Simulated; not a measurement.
C$_{2}$HO$_{2}$, charge +1, singlet, geometry from GFN2-xTB of the parent state (a state made from the parent by changing its charge); the program with B3LYP/STO-3G.

Here is a job for the program.
Input for the program:
```yaml
crystal:
  periodic: [false, false, false]
  atoms:
    - {symbol: C, position_ang: [0.30015245, 0.57654307, -0.00320973]}
    - {symbol: C, position_ang: [-0.04616333, -0.74099440, 0.01074143]}
    - {symbol: O, position_ang: [0.81661887, 1.61515168, -0.00946412]}
    - {symbol: O, position_ang: [-1.12307586, -1.33031135, -0.00098104]}
    - {symbol: H, position_ang: [0.92772123, -1.29201474, 0.03837103]}
basis:
  gaussian:
    orbitals: STO-3G
hamiltonian:
  xc: b3lyp
total_charge: 1
```

Task: Predict the main parts of the log of this run.

Result: 
```
Functional definition: B3LYP
295 factors; integrals over basis functions are off by at most 3.8e-5 eV
mean field evaluation 1: about -6085.8220 eV, gradient 4.2e1 eV
mean field evaluation 2: about -6012.4633 eV, gradient 1.3e2 eV
mean field evaluation 4: about -6090.7701 eV, gradient 7.8e0 eV
mean field evaluation 8: about -6090.9190 eV, gradient 2.8e-1 eV
mean field evaluation 16: about -6090.9193 eV, gradient 3.0e-5 eV
mean field -6090.91931654 eV, -223.8371563094 hartree, gradient 3.0e-5 eV, S^2 0.000000; 0 other end points of the search recorded, 0 dependent functions left out
reference -6090.91942287 eV, -223.8371602170 hartree; 14, 14 occupied and 7, 7 virtual orbitals, 295 factors
Total energy: -6090.91942287 eV, -223.8371602170 hartree
```
